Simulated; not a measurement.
# NiO: a form to analyse

This cell was written in a non-standard basis with a shifted origin.

```yaml
crystal:
  lattice:
    - [2.91344, 0.00000, 0.00000]
    - [1.45672, 2.52311, 5.05399]
    - [2.91344, 0.00000, 5.05399]
  atoms:
    - { symbol: Ni, position: [0.49530, 0.21704, 0.25869] }
    - { symbol: Ni, position: [0.99530, 0.21704, 0.75869] }
    - { symbol: O, position: [0.57863, 0.88371, 0.84202] }
    - { symbol: O, position: [0.41197, 0.55038, 0.67536] }
```

### Question
Find the space group, the conventional cell and the occupied Wyckoff positions.

### Answer
Hexagonal, point group 6/mmm, Pearson symbol hP4, NiAs type structure; the primitive cell holds 4 atoms. Sites, in one of the equivalent choices of origin:

Space group P6₃/mmc (No. 194); a = 2.913 Å, b = 2.913 Å, c = 5.054 Å, α = 90.00°, β = 90.00°, γ = 120.00°

```tsv
atom	site	symmetry	x	y	z
Ni	2a	-3m.	0.0000	0.0000	0.0000
O	2c	-6m2	0.3333	0.6667	0.2500
```

The structure was relaxed: PBE, magnetic, in a state not proven the lowest, no dispersion term. The cell is a decorated prototype, which may or may not be a known phase. (spglib and pymatgen; tolerance 0.01 Å.)
